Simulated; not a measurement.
## Nearest metal–metal distance (Å) in related cells

A. VO2 (rutile, P4₂/mnm), parallel moments
B. VO2 (P2₁/c), parallel moments
C. NbO2 (rutile, P4₂/mnm)

Plane-wave PAW calculations with the program, its PAW set soft_1. Each column's cells are at rest at that level. No structure search was made; lower ones may exist. The d electrons get no Hubbard U. Mean over the atoms of the rarer kind, with the range where they differ.

| system | PBE |
|---|---|
| A | 2.839 |
| B | 2.735 |
| C | 2.918 |

With PBE the value is lowest for B and highest for C.
